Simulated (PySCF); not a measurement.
Gas-phase reaction: 2 BHCl2 ⇌ 2 BCl2 + H2

Computed with PySCF and rigid-rotor harmonic-oscillator thermochemistry at 1 bar. † marks an energy on the PBE0/def2-TZVP geometry and frequencies; other levels use their own. MP2 and CCSD(T) freeze the core. 6-31G* has spherical d functions here. Open shells (unrestricted): BCl2 (multiplicity 2); the rest are closed-shell singlets. B3LYP is the form with VWN-RPA correlation. MP2 isn't extrapolated to the basis-set limit; its ΔH°(298 K) is 442.1 kJ in def2-SVP and 443.2 kJ in def2-TZVPP. CCSD(T) isn't extrapolated to the basis-set limit; its ΔH°(298 K) is 439.3 kJ in def2-SVP and 438.2 kJ in def2-TZVPP. The harmonic model lacks anharmonicity and excited electronic states, which grow with temperature; levels with a mode under 35 cm⁻¹ are left out.

| level | ΔE electronic, kJ | ΔH°(298 K), kJ | ΔS°(298 K), J/K | ΔG°(1600 K), kJ |
|---|---|---|---|---|
| B3LYP/6-31G* | 459 | 438 | 135 | 211 |
| CCSD(T)/def2-TZVPP† | 458 | 438 | 135 | 212 |
| HF/6-31G* | 403 | 381 | 135 | 151 |
| M06-2X/def2-TZVP† | 450 | 430 | 135 | 204 |
| MP2/def2-TZVPP† | 463 | 443 | 135 | 217 |
| PBE/def2-TZVP† | 432 | 413 | 135 | 187 |
| PBE0/def2-QZVP† | 442 | 423 | 135 | 197 |
| PBE0/def2-SVP† | 456 | 436 | 135 | 210 |
| PBE0/def2-TZVP | 443 | 423 | 135 | 197 |
| r2SCAN/def2-TZVP† | 419 | 400 | 135 | 174 |
ΔH° is lowest at HF/6-31G* and highest at MP2/def2-TZVPP†. No reference value is set beside these.
